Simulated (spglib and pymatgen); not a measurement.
CuAg2(NO3)4: triclinic, a = 7.7356 Å, b = 8.3667 Å, c = 8.7511 Å, α = 65.55°, β = 86.82°, γ = 86.01°.

Q: Give the spacings of the planes (-2 -1 3) and (-2 1 3) and the angle between them.

A: d(-2 -1 3) = 1.926 Å, d(-2 1 3) = 2.265 Å, angle between normals 30.4°; both lie in the zone [-3 0 -2].

Q: Compute d for (1 1 -1) and (3 2 -1) and their interplanar angle.

A: d(1 1 -1) = 3.995 Å, d(3 2 -1) = 1.977 Å, angle between normals 20.3°; both lie in the zone [1 -2 -1].

Q: Compute d for (-1 1 2) and (-1 3 0) and their interplanar angle.

A: d(-1 1 2) = 3.685 Å, d(-1 3 0) = 2.373 Å, angle between normals 73.6°; both lie in the zone [-3 -1 -1].

The structure is the DFT-relaxed one (GGA, GGA+U or r2SCAN) of Materials Project entry mp-1202008. By spglib and pymatgen, symprec 0.01 Å.
